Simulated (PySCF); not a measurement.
Zr(OH)3(NH2) (H5NO3Zr), SMILES [Zr]([OH])([OH])([OH])[NH2], multiplicity 1.

The structure is a stationary point at B3LYP-D3(BJ)/def2-SVP. The spin state was assumed, not searched. The structure was generated by enumeration; whether it is a known compound was not checked. The def2 effective core potentials stand for the cores of Zr; spin–orbit coupling is left out. One conformer was computed; it need not be the lowest.

Computed with HF/def2-TZVP (PySCF).

Symmetry labels are those of the subgroup Cs that the program uses (full group Cs).

Computed valence orbital energies around the gap with their symmetry:
```
orbital  symmetry  energy (eV)
-------  --------  -----------
HOMO−7         A'       -14.23
HOMO−6         A'       -13.87
HOMO−5         A"       -13.77
HOMO−4         A"       -13.29
HOMO−3         A'       -13.19
HOMO−2         A'       -13.00
HOMO−1         A"       -12.76
HOMO           A'       -10.32
LUMO           A'         1.84
LUMO+1         A"         2.25
LUMO+2         A'         2.26
LUMO+3         A'         2.43
```
